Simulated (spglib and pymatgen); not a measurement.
```cif
data_As4Lu4O16
_chemical_formula_sum 'Lu4 As4 O16'
_space_group_name_H-M_alt 'I41/amd :1'
_space_group_IT_number 141
_space_group_name_Hall 'I 4bw 2bw -1bw'
_cell_length_a 6.91074
_cell_length_b 6.91074
_cell_length_c 6.21900
_cell_angle_alpha 90.000
_cell_angle_beta 90.000
_cell_angle_gamma 90.000
loop_
_atom_site_label
_atom_site_type_symbol
_atom_site_symmetry_multiplicity
_atom_site_Wyckoff_symbol
_atom_site_fract_x
_atom_site_fract_y
_atom_site_fract_z
_atom_site_occupancy
Lu1 Lu 4 a 0.00000 0.00000 0.00000 1
As1 As 4 b 0.00000 0.00000 0.50000 1
O1 O 16 h 0.31578 0.00000 0.07053 1
```

**Question.** With the formal charges Lu +3, As +5, O -2, give the electrostatic site potentials and the Ewald energy per formula unit.

**Answer.** Ewald energy -289.83 eV per LuAsO4 (-27965 kJ/mol). Potentials: Lu (4a) -33.59 V, As (4b) -53.56 V, O (16h) 26.39 V (zero of potential: the cell average). This is the point-charge term alone, without repulsion, polarisation or covalency.

Coordinates from mp-7644 of the Materials Project (computed, not measured). (spglib and pymatgen; tolerance 0.01 Å.)
